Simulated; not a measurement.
# Hf2NCl2 MXene monolayer in a perpendicular field

Aim: how the Hf2NCl2 MXene monolayer screens a field along its normal, and what the field does to its bands. A positive field points along +c.

Program: an electronic-structure code. Level of theory: plane-wave DFT, PBE-D3(BJ), built-in PAW. Results are calculated unless marked as measured.

### 1. Starting point

The cell holds 5 atoms: 2 Cl, 2 Hf and 1 N. Cell: a = 3.217 Å, b = 3.217 Å, c = 43.363 Å, α = 90.0°, β = 90.0°, γ = 120.0°. Vacuum lies along c.

### 2. Relaxing the slab

The starting cell is a guess, so the in-plane lattice and the atoms are relaxed first, with the slab cut off from its images along the normal.

input.yaml reads:

```yaml
crystal:
  lattice:
    - [3.2175, 0.0, 0.0]
    - [-1.60875, 2.7864367367, 0.0]
    - [0.0, 0.0, 43.3630311288]
  atoms:
    - { symbol: Cl, position: [0.3333333333, 0.6666666667, 0.4289368044] }
    - { symbol: Hf, position: [0.6666666667, 0.3333333333, 0.4707229927], spin: 1.0 }
    - { symbol: "N", position: [0.0, 0.0, 0.5] }
    - { symbol: Hf, position: [0.3333333333, 0.6666666667, 0.5292770073], spin: 1.0 }
    - { symbol: Cl, position: [0.6666666667, 0.3333333333, 0.5710631956] }
  periodic: [true, true, false]
magnetization:
  spin_polarized: true
kpoints:
  mp_grid: { grid: [12, 12, 1] }
hamiltonian:
  xc: pbe
  dispersion: d3bj
scf:
  occupations: { method: fermi_dirac, width: 0.05 }
  convergence: { dr2_threshold: 1.0e-09 }
relax:
  f_tol: 0.004
  max_steps: 90
  cell: {}
output:
  write_potential: true
  write_density: true
  volumetric_format: npy
```

Run with:

```bash
dft run input.yaml --threads 2 --pin off --max-ram 3072MiB --backend cpu --events-out ev --progress --plain --runs-dir out
```

Numbers of over 12 decimals in the logs are rounded to 6 here.

Output:

```text
Warning: relax.cell: scf.convergence.dr2_threshold = 1e-9 eV is looser than the 1.91392266649e-10 eV advised for a relaxation that steers and ends on the stress (1e-10 eV for each atom of the cell: 5, times the square of relax.cell.stress_2d_tol = 0.05 N/m over 16.2 Å (the atoms' height at the walk's start and 5 Å past either face), 3.093e-2 GPa, over a crystal's default 0.05). What an SCF threshold leaves in a stress goes as its square root, and in the free energy as the threshold itself, and one threshold admits the most on a small cell: [figures from the program's tests cut] Set scf.convergence.dr2_threshold to 1.91392266649e-10 eV or tighter. [rest of the remark cut]
Engine: dft, x86_64-unknown-linux-gnu
Pseudopotentials: kind: paw
Pseudopotential: Cl, paw, valence charge 7, recommended cutoff 420 eV (normal), Cl.paw
Pseudopotential: Hf, paw, valence charge 26, recommended cutoff 420 eV (normal), Hf.paw
Pseudopotential: N, paw, valence charge 5, recommended cutoff 420 eV (normal), N.paw
Functional definition: PBE
  parameter kappa = 0.804
  parameter beta = 0.066725
  exchange = pbe_x(kappa = kappa, mu = beta*pi^2/3)
  correlation = pbe_c(beta = beta)
Crystal: 5 atoms, lattice volume = 388.765 Å³
Basis set: ecut = 420 eV, 7717 PW (Γ), exchange–correlation on 48×48×600 points (8 copies of the dense FFT grid, shifted against one another)
Bands: 44, of which v1, the nominal top of the filled ones, is band 36 counted from 1 (35 counted from 0)
Symmetry: 12 space group operations
Space group: P-3m1 (ITA 164), of the structure as read, at distance tolerance 7.3e-5 Å
Magnetic group: BNS 164.85 (UNI 1315), of the structure as read, at distance tolerance 7.3e-5 Å
k-points: 19 of 144
Non-local potential: Cl, projectors of the file, l = 0: 2, l = 1: 2, l = 2: 2
Non-local potential: Hf, projectors of the file, l = 0: 3, l = 1: 2, l = 2: 2, l = 3: 3
Non-local potential: N, projectors of the file, l = 0: 2, l = 1: 2, l = 2: 1
PAW form: soft (Blöchl's): semilocal exchange-correlation on the pseudo side does not see the compensation charge
PAW one-centre angular grid: Cl, 110 points (default); XC on 64 Gauss nodes
PAW one-centre angular grid: Hf, 590 points (default); XC on 64 Gauss nodes
PAW one-centre angular grid: N, 110 points (default); XC on 64 Gauss nodes
Initial density: superposition of atomic densities (neutral atoms: chi_scale 0, normalization atom)
Starting moments: Σ|m| = 2 μB on 2 of 5 sites
Initial wavefunctions: pseudopotential atomic-orbital guess
Functional: x = pbe(κ = 0.804, μ = 0.219515), c = pbe(β = 0.066725)
SCF iter   1: F=—  HF=-33997.219511 eV  |F-HF|=—  |Δ(HF+E_count)|=         —  Δρ=2.23e-2 (↑2.23e-2 ↓2.13e-2)  dr2=1.41e1  dr2_m=1.16e-1  M=0.679 μB ∫|m|=0.780 μB  β_m=0.30  ethr=3.10e-3  ⟨swp⟩=15.8  Hψ=11277  notcnv=0  defer=4
Mixer restart at iter 1: flushing history
preconditioner: auto → LDOS  [metal: Δε(μ)=0.053 eV  Ē_g=17.221 eV  σ=0.050 eV  W_gap=0.26  n_scr=28 (ndim 8)  ℏωp=15.4 eV  f_vac=0.780  D(μ)=2.46/eV (n_scr^D=14)]
spin=Collinear: LDOS preconditioning applied to the charge; magnetization (m = ρ↑ − ρ↓) channel mixes plain (no charge-response kernel on spin).
SCF iter   2: F=—  HF=-33995.994432 eV  |F-HF|=—  |Δ(HF+E_count)|=    1.23e0  Δρ=1.68e-2 (↑1.68e-2 ↓1.63e-2)  dr2=8.17e0  dr2_m=7.81e-2  M=0.490 μB ∫|m|=0.610 μB  β_m=0.65  ethr=3.10e-3  ⟨swp⟩=3.0  Hψ=2718  notcnv=0  defer=72
SCF iter   3: F=—  HF=-33994.566915 eV  |F-HF|=—  |Δ(HF+E_count)|=    1.43e0  Δρ=3.27e-3 (↑2.99e-3 ↓3.27e-3)  dr2=1.01e-1  dr2_m=2.49e-3  M=0.087 μB ∫|m|=0.145 μB  β_m=0.66  ethr=3.10e-3  ⟨swp⟩=4.7  Hψ=4118  notcnv=0  defer=67
SCF iter   4: F=—  HF=-33994.576599 eV  |F-HF|=—  |Δ(HF+E_count)|=         —  Δρ=1.17e-3 (↑1.17e-3 ↓9.24e-4)  dr2=1.48e-2  dr2_m=1.34e-3  M=0.041 μB ∫|m|=0.075 μB  β_m=0.66  ethr=1.42e-4  ⟨swp⟩=4.6  Hψ=4872  notcnv=0  defer=63
SCF iter   5: F=—  HF=-33994.578374 eV  |F-HF|=—  |Δ(HF+E_count)|=   1.77e-3  Δρ=4.97e-4 (↑4.97e-4 ↓4.50e-4)  dr2=2.37e-3  dr2_m=3.28e-4  M=0.021 μB ∫|m|=0.039 μB  β_m=0.66  ethr=2.09e-5  ⟨swp⟩=3.4  Hψ=4363  notcnv=0  defer=62
SCF iter   6: F=—  HF=-33994.578944 eV  |F-HF|=—  |Δ(HF+E_count)|=   5.71e-4  Δρ=2.65e-4 (↑2.52e-4 ↓2.65e-4)  dr2=3.48e-4  dr2_m=1.18e-4  M=0.012 μB ∫|m|=0.022 μB  β_m=0.64  ethr=3.33e-6  ⟨swp⟩=2.9  Hψ=3645  notcnv=0  defer=62
SCF iter   7: F=—  HF=-33994.579162 eV  |F-HF|=—  |Δ(HF+E_count)|=   2.17e-4  Δρ=9.60e-5 (↑6.79e-5 ↓9.60e-5)  dr2=3.05e-5  dr2_m=1.70e-5  M=0.004 μB ∫|m|=0.008 μB  β_m=0.73  ethr=4.90e-7  ⟨swp⟩=3.4  Hψ=4178  notcnv=0  defer=62
SCF iter   8: F=—  HF=-33994.579208 eV  |F-HF|=—  |Δ(HF+E_count)|=   4.68e-5  Δρ=3.79e-5 (↑3.79e-5 ↓2.47e-5)  dr2=7.30e-6  dr2_m=1.99e-6  M=0.002 μB ∫|m|=0.003 μB  β_m=0.72  ethr=4.30e-8  ⟨swp⟩=3.3  Hψ=4192  notcnv=0  defer=62
SCF iter   9: F=—  HF=-33994.579211 eV  |F-HF|=—  |Δ(HF+E_count)|=   2.97e-6  Δρ=1.32e-5 (↑1.32e-5 ↓1.05e-5)  dr2=4.92e-7  dr2_m=3.82e-7  M=0.001 μB ∫|m|=0.001 μB  β_m=0.75  ethr=1.03e-8  ⟨swp⟩=2.9  Hψ=3399  notcnv=0  defer=62
SCF iter  10: F=—  HF=-33994.579212 eV  |F-HF|=—  |Δ(HF+E_count)|=   8.22e-7  Δρ=3.66e-6 (↑3.66e-6 ↓3.65e-6)  dr2=1.06e-7  dr2_m=2.75e-8  M=0.000 μB ∫|m|=0.000 μB  β_m=0.74  ethr=6.93e-10  ⟨swp⟩=3.9  Hψ=4776  notcnv=0  defer=62
SCF iter  11: F=—  HF=-33994.579212 eV  |F-HF|=—  |Δ(HF+E_count)|=   1.66e-7  Δρ=1.46e-6 (↑9.02e-7 ↓1.46e-6)  dr2=8.81e-9  dr2_m=2.75e-9  M=0.000 μB ∫|m|=0.000 μB  β_m=0.79  ethr=1.50e-10  ⟨swp⟩=3.2  Hψ=3635  notcnv=0  defer=62
SCF iter  12: F=—  HF=-33994.579212 eV  |F-HF|=—  |Δ(HF+E_count)|=   3.58e-8  Δρ=5.55e-7 (↑5.55e-7 ↓3.48e-7)  dr2=2.67e-9  dr2_m=1.50e-10  M=0.000 μB ∫|m|=0.000 μB  β_m=0.68  ethr=1.24e-11  ⟨swp⟩=3.8  Hψ=4301  notcnv=0  defer=62
SCF iter  13: F=-33994.579212 eV  HF=-33994.579212 eV  |F-HF|=5.38e-9  |Δ(HF+E_count)|=   1.54e-9  Δρ=9.53e-8 (↑8.54e-8 ↓9.53e-8)  dr2=3.64e-11  dr2_m=9.29e-12  M=0.000 μB ∫|m|=0.000 μB  ethr=1.41e-12  ⟨swp⟩=9.7  Hψ=15206  notcnv=0
WARN: the starting moments were not kept: the SCF closed with an absolute magnetisation of 6.4e-6 μB, where they sum to 2 μB in size (2 sites). That is at most 0.1 of that sum. Measured as dr2_m measures the in/out step, that magnetisation stands 3.9e-12 eV from none, at or under the dr2_threshold of 1.0e-9 eV: it is no larger than a step whose dr2_m would equal this threshold. The system may hold no moment; this SCF [...]
SCF 1 converged in 13 iterations: F = -33994.579212 eV  dr2 = 3.64e-11
[...]
relax step   8: F+E_penalty+E_count = -33994.83036002 eV  Δ(F+E_penalty+E_count) = +1.670e-5 eV  max|allowed force component| = 7.004e-4 eV/Å  Δτ_max = 0.0024 Å  P = +0.012 N/m  Ω = 427.629 Å³  energy of the carried Pulay correction = -1.382e-4 eV  fix = [c, alpha, beta]  reactions: c +0.000 N/m  (8 SCF iters, accepted)
iter 1 solved again at ethr=1.76e-7 eV; its pass at ethr=3.10e-3 eV (dr2=1.25e-4 eV) is discarded
SCF iter   1: F=—  HF=-33994.830715 eV  |F-HF|=—  |Δ(HF+E_count)|=         —  Δρ=2.03e-6 (↑1.97e-6 ↓2.03e-6)  dr2=9.84e-9  dr2_m=7.79e-11  M=-0.000 μB ∫|m|=0.000 μB  β_m=0.65  ethr=1.76e-7  ⟨swp⟩=7.3  Hψ=19892  notcnv=0
eigensolver tolerance schedule: the retry pair's looser diagonalisation over-reported the residual by 12662.50 of it (diagonalisation noise at 2.53 of the residual, at the tolerance the schedule requests for it); recorded, not acted on — ethr = c·dr2/N_el stays at c = 1.0e-1
preconditioner: auto → Resta (q_TF=auto, 2.023 Å⁻¹)  ε∞=1.7  [insulator: Δε(μ)=0.188 eV  Ē_g=17.232 eV  σ=0.050 eV  W_gap=0.52  n_scr=26 (ndim 8)  ℏωp=14.7 eV  f_vac=0.793  D(μ)=2.04/eV (n_scr^D=12)  ε∞_Penn≈1.7  vacuum switching on, ρ_ref=2.2e-2 e/Å³]
spin=Collinear: Resta preconditioning applied to the charge; magnetization (m = ρ↑ − ρ↓) channel mixes plain (no charge-response kernel on spin).
SCF iter   2: F=—  HF=-33994.830517 eV  |F-HF|=—  |Δ(HF+E_count)|=   1.98e-4  Δρ=1.08e-6 (↑1.08e-6 ↓9.97e-7)  dr2=1.45e-8  dr2_m=3.16e-11  M=-0.000 μB ∫|m|=0.000 μB  β_m=0.37  ethr=1.39e-11  ⟨swp⟩=6.6  Hψ=7826  notcnv=0
SCF iter   3: F=—  HF=-33994.830516 eV  |F-HF|=—  |Δ(HF+E_count)|=   6.20e-7  Δρ=7.44e-7 (↑7.44e-7 ↓7.40e-7)  dr2=1.51e-9  dr2_m=3.00e-11  M=-0.000 μB ∫|m|=0.000 μB  β_m=0.57  ethr=1.39e-11  ⟨swp⟩=3.4  Hψ=3507  notcnv=0
SCF iter   4: F=—  HF=-33994.830523 eV  |F-HF|=—  |Δ(HF+E_count)|=   6.13e-6  Δρ=1.95e-7 (↑1.95e-7 ↓1.92e-7)  dr2=1.25e-9  dr2_m=6.75e-12  M=-0.000 μB ∫|m|=0.000 μB  β_m=0.50  ethr=2.12e-12  ⟨swp⟩=4.2  Hψ=4141  notcnv=0
iter 5 met the thresholds in force, and the SCF goes on: an eigenvalue changes by 0.63 meV, over its tolerance of 0.05 meV (output.eigenvalues, Limitations)
SCF iter   5: F=-33994.830523 eV  HF=-33994.830523 eV  |F-HF|=2.20e-7  |Δ(HF+E_count)|=   5.56e-7  Δρ=9.82e-8 (↑7.26e-8 ↓9.82e-8)  dr2=5.96e-11  dr2_m=3.78e-12  M=-0.000 μB ∫|m|=0.000 μB  β_m=0.51  ethr=1.41e-12  ⟨swp⟩=16.3  Hψ=15427  notcnv=0
iter 6 met the thresholds in force, and the SCF goes on: an eigenvalue changes by 0.73 meV, over its tolerance of 0.05 meV (output.eigenvalues, Limitations)
SCF iter   6: F=-33994.830523 eV  HF=-33994.830523 eV  |F-HF|=9.87e-8  |Δ(HF+E_count)|=   1.22e-7  Δρ=4.65e-8 (↑4.65e-8 ↓4.30e-8)  dr2=1.03e-11  dr2_m=2.01e-12  M=-0.000 μB ∫|m|=0.000 μB  β_m=1.00  ethr=1.00e-12  ⟨swp⟩=8.3  Hψ=10515  notcnv=0
Mixer restart at iter 6: flushing history
SCF iter   7: F=-33994.830523 eV  HF=-33994.830523 eV  |F-HF|=1.75e-10  |Δ(HF+E_count)|=   9.86e-8  Δρ=3.89e-8 (↑2.95e-8 ↓3.89e-8)  dr2=7.48e-11  dr2_m=3.68e-13  M=-0.000 μB ∫|m|=0.000 μB  ethr=1.00e-12  ⟨swp⟩=9.4  Hψ=11225  notcnv=0
the starting moments were not kept: the SCF closed with an absolute magnetisation of 1.9e-6 μB, where they sum to 2 μB in size (2 sites). That is at most 0.1 of that sum. Measured as dr2_m measures the in/out step, that magnetisation stands 3.0e-13 eV from none, at or under the dr2_threshold of 1.0e-9 eV: it is no larger than a step whose dr2_m would equal this threshold.
SCF 9 converged in 7 iterations: F = -33994.830523 eV  dr2 = 7.48e-11
relax step   9: F+E_penalty+E_count = -33994.83052334 eV  Δ(F+E_penalty+E_count) = -1.633e-4 eV  max|allowed force component| = 7.703e-4 eV/Å  Δτ_max = 0.0000 Å  P = +0.012 N/m  Ω = 427.629 Å³  fix = [c, alpha, beta]  reactions: c +0.000 N/m  stress off target by 1.24e-2 N/m on what of the cell is left free  SCF on the basis re-selected at this cell (its energy is not comparable with the rows above)  (7 SCF iters)
basis re-selected at this cell: Δ(F+E_penalty+E_count) = -1.633e-4 eV, ΔP = +0.000 N/m vs the last step (what re-selecting the basis moved, of the pressure what is left beyond the Pulay correction that the steps carried, after the strain that the cell walked since its last selection, with what the two solves' SCF thresholds leave and, on support functions, any second-order correction that the steps lacked; it is no m [...]
SCF converged after 7 iterations
an eigenvalue changed by more than its tolerance at an iteration that met the thresholds in force, so the SCF went on 2 times, its first undamped step at iteration 6: the last check found none over its tolerance
Magnetization: -0.0000 μB (35.5000 up, 35.5000 down)
Absolute magnetization: 0.0000 μB (∫|ρ↑−ρ↓|, with the PAW one-centre terms)
Spin contamination: 0.0000 ħ² per cell (⟨S²⟩ above its minimum at these occupations)
Per-site moments (μB) at R_I (Å): [(-2.9356294658137486e-8, 1.085724), (-2.684942137652031e-7, 0.925033), (2.370963052973808e-7, 0.925033), (-2.68494213538327e-7, 0.925033), (-2.9356294668145312e-8, 1.085724)]
Free energy (F): -33994.830523 eV
Harris-Foulkes:  -33994.830523 eV  (|F-HF|=1.75e-10)
Internal energy: -33994.815200 eV  (E = F + TS)
E sigma→0 (E₀):  -33994.822862 eV
Entropy (-TS):   -0.015323 eV (-3.065 meV/atom)
Fermi energy:    -3.424077 eV
--- Per-component energies (eV) ---
  E_band       = -1454.476722
  E_kinetic    = 1306.419697
  E_local      = -424915.337419  (includes V_loc(G=0)·N_el)
  E_nonlocal   = -2386.402359
  E_hartree    = 211279.866382
  E_xc         = -876.552374
  E_vxc        = -856.342063  (∫ρ·V_xc dr)
  E_paw        = -15299.429450  (= ΣΔE_a)
  E_vpaw       = 2837.455368  (= ΣTr[D̂ρ^β])
  E_aug_tail   = 0.000272  (compensation charges beyond the density's cutoff)
  E_ewald      = 196897.943952
  E_disp       = -1.323900  (pairwise vdW)
  E_smearing   = -0.015323  (= −TS)
  E_closure    = -0.000000  (closes the sum)
  Σ components = -33994.830523   (vs F -33994.830523, Δ=0.00e0)
--- Forces (eV/Å), atoms counted from 1 ---
  atom   1  Cl     0.00000000     0.00000000    -0.00009777
  atom   2  Hf    -0.00000000    -0.00000000     0.00077029
  atom   3  N      0.00000000     0.00000000     0.00000000
  atom   4  Hf    -0.00000000     0.00000000    -0.00077029
  atom   5  Cl     0.00000000    -0.00000000     0.00009777
  max |Σ_I F_I| component: 2.54e-17 eV/Å
--- 2D stress c σ (N/m, compression-positive) ---
        0.012407      -0.000000       0.000000
       -0.000000       0.012407       0.000000
        0.000000       0.000000       0.000000
  P = ½ c Tr σ = 0.0124 N/m
--- Band table (eV; the first three rows and the last of 38) ---
  k-point 0 ↑: bands = [... 32 lower, -7.6672, -7.6672, -4.1035, -4.1035, -2.8731, -2.6163, -2.4922, -1.1660, ... 4 higher]
  k-point 1 ↑: bands = [... 32 lower, -8.0373, -7.7691, -4.3889, -3.9440, -2.8731, -2.3495, -2.2470, -1.2833, ... 4 higher]
  k-point 2 ↑: bands = [... 32 lower, -8.3879, -7.9929, -4.9506, -3.5098, -2.9378, -2.1433, -1.7330, -1.0698, ... 4 higher]
  k-point 18 ↓: bands = [... 32 lower, -9.3543, -8.8096, -3.6208, -3.6208, -3.4405, -0.9849, -0.2030, -0.2030, ... 4 higher]
  the weakly bound empty levels are not read free of the cell's end (no_gap_told)
--- Relaxed structure (7 steps of the walk, 7 accepted, 2 SCFs on fresh bases) ---
  F+E_penalty+E_count = -33994.83052334 eV   max|allowed force component| = 7.703e-4 eV/Å   (the final SCF, on the basis selected at the relaxed cell)
  cell:  # Å, volume = 427.6286 Å³
    - [3.374491, 0, 0.0]
    - [-1.687245, 2.922395, 0.0]
    - [0.0, 0.0, 43.3630311288]
  atoms:
    - { symbol: Cl, position: [0.333333, 0.666667, 0.433580] }
    - { symbol: Hf, position: [0.666667, 0.333333, 0.474392] }
    - { symbol: N, position: [0, 0, 0.5] }
    - { symbol: Hf, position: [0.333333, 0.666667, 0.525608] }
    - { symbol: Cl, position: [0.666667, 0.333333, 0.566420] }
```

The job ended after 2.7 min (2 threads of Intel Xeon Platinum 8559C (Emerald Rapids), shared host; peak memory 1.1 GiB).

Step by step:

| step | energy less that of the first step (eV) | largest force component (eV/Å) | volume (Å³) |
| --- | --- | --- | --- |
| 1 | 0.0000 | 1.3190 | 388.77 |
| 2 | -0.2003 | 1.0319 | 421.47 |
| 3 | -0.2333 | 0.2014 | 422.18 |
| 4 | -0.2375 | 0.0642 | 427.71 |
| 5 | -0.2383 | 0.0044 | 426.76 |
| 6 | -0.2383 | 0.0003 | 426.85 |
| 7* | -0.2512 | 0.0050 | 426.85 |
| 8 | -0.2511 | 0.0007 | 427.63 |
| 9* | -0.2513 | 0.0008 | 427.63 |

Relaxation steps marked * repeat the geometry before them on a plane-wave basis chosen anew for their cell, so energy and pressure can jump there.

Forces are held to the 12 operations that the run works with; a distortion that breaks them can't arise in this run.

| cell as run | before | after | change |
| --- | --- | --- | --- |
| a (Å) | 3.217 | 3.374 | +4.9 % |
| b (Å) | 3.217 | 3.374 | +4.9 % |

The atoms that moved most (Å, along periodic axes as changes of fractional coordinates times the final cell, across vacuum about the mean position):

| atom | dx | dy | dz | length |
| --- | --- | --- | --- | --- |
| Cl5 | 0.000 | 0.000 | -0.201 | 0.201 |
| Cl1 | 0.000 | 0.000 | 0.201 | 0.201 |
| Hf2 | 0.000 | 0.000 | 0.159 | 0.159 |
| Hf4 | 0.000 | 0.000 | -0.159 | 0.159 |

Final coordinates:

```xyz
5
Lattice="3.3745 0.0000 0.0000 -1.6872 2.9224 0.0000 0.0000 0.0000 43.3630" Properties=species:S:1:pos:R:3
Cl    0.0000    1.9483   18.8013
Hf    1.6872    0.9741   20.5711
N     0.0000    0.0000   21.6815
Hf    0.0000    1.9483   22.7920
Cl    1.6872    0.9741   24.5617
```

This step gave:

```yaml
energy_at_zero_smearing: -33994.8229 eV
```

The lattice constant a goes from 3.217 to 3.374 Å.

(Continued in part 2 of 2.)

[Logs are printed without paths, hosts, clocks, repeated set-up lines and the standing remarks that a program may print on its own settings, such as how far it seeks lower states.]

[Hosts, paths, dates, database ids (printed as entryN), source tags and the programs' standing remarks are cut or masked in the printed files.]

[Maps of the electrostatic potential energy from the program leave out the sawtooth potential of an applied field or a dipole correction, so their vacuum need not be flat; planar profiles and work functions include it.]
